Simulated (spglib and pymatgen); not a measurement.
```
CELL_PARAMETERS angstrom
     -2.99586     2.99586     4.45758
      2.99586    -2.99586     4.45758
      2.99586     2.99586    -4.45758
ATOMIC_POSITIONS crystal
  K  0.75000 0.25000 0.50000
  K  0.25000 0.75000 0.50000
  Na 0.50000 0.50000 0.00000
  Pd 0.00000 0.00000 0.00000
  F  0.23470 0.23470 0.46940
  F  0.76530 0.76530 0.53060
  F  0.23470 0.76530 0.00000
  F  0.76530 0.23470 0.00000
  F  0.24688 0.24688 0.00000
  F  0.75312 0.75312 0.00000
```

Q: Write the same structure as an XYZ file.

A: 
```xyz
10
Lattice="-2.9959 2.9959 4.4576 2.9959 -2.9959 4.4576 2.9959 2.9959 -4.4576" Properties=species:S:1:pos:R:3 pbc="T T T"
K      0.0000     2.9959     2.2288
K      2.9959     0.0000     2.2288
Na     0.0000     0.0000     4.4576
Pd     0.0000     0.0000     0.0000
F      1.4063     1.4063     0.0000
F      1.5896     1.5896     4.4576
F      4.5855     1.4063     0.0000
F      1.4063     4.5855     0.0000
F      0.0000     0.0000     2.2010
F      0.0000     0.0000     6.7142
```

The structure is the DFT-relaxed one (GGA, GGA+U or r2SCAN) of Materials Project entry mp-1205681. Analysis: spglib and pymatgen, 0.01 Å.
